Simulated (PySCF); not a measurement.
Gas-phase reaction: 3 BCl₃ + 2 NH₃ ⇌ BH₂Cl + 2 HBNH + 4 Cl₂

Computed with PySCF and rigid-rotor harmonic-oscillator thermochemistry at 1 bar. † marks an energy on the PBE0/def2-TZVP geometry and frequencies; other levels use their own. MP2 and CCSD(T) freeze the core. 6-31G* has spherical d functions here. All species are closed-shell singlets. B3LYP is the form with VWN-RPA correlation. BH₂Cl, HBNH: computed as isolated molecules; such fragments, hydroxides, amides, oligomers or adducts are transient or little studied in the gas. MP2 isn't extrapolated to the basis-set limit; its ΔH°(298 K) is 1516.4 kJ in def2-SVP and 1415.5 kJ in def2-TZVPP. CCSD(T) isn't extrapolated to the basis-set limit; its ΔH°(298 K) is 1441.9 kJ in def2-SVP and 1345.9 kJ in def2-TZVPP. The harmonic model lacks anharmonicity and excited electronic states, which grow with temperature; levels with a mode under 35 cm⁻¹ are left out.

```json
[
 {"level": "B3LYP/def2-TZVP†", "ΔE electronic, kJ": "1279", "ΔH°(298 K), kJ": "1245", "ΔS°(298 K), J/K": "292", "ΔG°(1000 K), kJ": "949"},
 {"level": "BLYP/def2-TZVP†", "ΔE electronic, kJ": "1214", "ΔH°(298 K), kJ": "1179", "ΔS°(298 K), J/K": "292", "ΔG°(1000 K), kJ": "884"},
 {"level": "CCSD(T)/def2-TZVPP†", "ΔE electronic, kJ": "1380", "ΔH°(298 K), kJ": "1346", "ΔS°(298 K), J/K": "292", "ΔG°(1000 K), kJ": "1050"},
 {"level": "HF/6-31G*", "ΔE electronic, kJ": "1435", "ΔH°(298 K), kJ": "1400", "ΔS°(298 K), J/K": "292", "ΔG°(1000 K), kJ": "1104"},
 {"level": "MP2/def2-TZVPP†", "ΔE electronic, kJ": "1450", "ΔH°(298 K), kJ": "1416", "ΔS°(298 K), J/K": "292", "ΔG°(1000 K), kJ": "1120"},
 {"level": "PBE/def2-TZVP†", "ΔE electronic, kJ": "1323", "ΔH°(298 K), kJ": "1289", "ΔS°(298 K), J/K": "292", "ΔG°(1000 K), kJ": "993"},
 {"level": "PBE0/def2-SVP†", "ΔE electronic, kJ": "1509", "ΔH°(298 K), kJ": "1475", "ΔS°(298 K), J/K": "292", "ΔG°(1000 K), kJ": "1179"},
 {"level": "PBE0/def2-TZVP", "ΔE electronic, kJ": "1382", "ΔH°(298 K), kJ": "1347", "ΔS°(298 K), J/K": "292", "ΔG°(1000 K), kJ": "1052"},
 {"level": "LDA/def2-TZVP†", "ΔE electronic, kJ": "1424", "ΔH°(298 K), kJ": "1390", "ΔS°(298 K), J/K": "292", "ΔG°(1000 K), kJ": "1094"}
]
```
ΔH° is lowest at BLYP/def2-TZVP† and highest at PBE0/def2-SVP†. No reference value is set beside these.
